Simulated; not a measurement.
Input (r2SCANh/def2-TZVPD):

Input for the program:
```yaml
crystal:
  periodic: [false, false, false]
  atoms:
    - {symbol: Si, position_ang: [-0.00000000, -0.00000000, -1.15618668]}
    - {symbol: Si, position_ang: [0.00000000, 0.00000000, 0.97977660]}
    - {symbol: H, position_ang: [0.00000000, 0.00000000, 2.46974113]}
basis:
  gaussian:
    orbitals: def2-TZVPD
hamiltonian:
  xc: {name: r2SCANh}
magnetization: {spin_polarized: true, initial_magnetization: 1}
output: {forces: true}
```

End of the output:

```
integrals: 0.02 GiB planned
601 factors; their error is unknown
mean field: 0.35 GiB planned
mean field evaluation 1: about -15765.8857 eV, gradient 8.9e0 eV
mean field evaluation 2: about -15766.1532 eV, gradient 7.1e0 eV
mean field evaluation 4: about -15766.4845 eV, gradient 1.7e0 eV
mean field evaluation 8: about -15766.5129 eV, gradient 4.0e-2 eV
mean field evaluation 16: about -15766.5132 eV, gradient 1.2e-3 eV
mean field evaluation 32: about -15766.5132 eV, gradient 7.4e-6 eV
mean field -15766.51319415 eV, -579.4086729584 hartree, gradient 3.4e-5 eV, S^2 0.764276; 5 other end points of the search recorded, 0 dependent functions left out
the calculation of the forces begins
reference -15766.51320492 eV, -579.4086733544 hartree; 15, 14 occupied and 80, 81 virtual orbitals, 601 factors
Total energy: -15766.51320492 eV, -579.4086733544 hartree
Atom 0 at    -0.000000    -0.000000    -1.156187 Å, force     0.000000     0.000000     0.148756 eV/Å
Atom 1 at     0.000000     0.000000     0.979777 Å, force    -0.000000    -0.000000    -0.181405 eV/Å
Atom 2 at     0.000000     0.000000     2.469741 Å, force     0.000000     0.000000     0.032649 eV/Å
Dipole moment:    -0.000000     0.000000     0.219272 e Å
```

It need not be the lowest isomer of its formula.
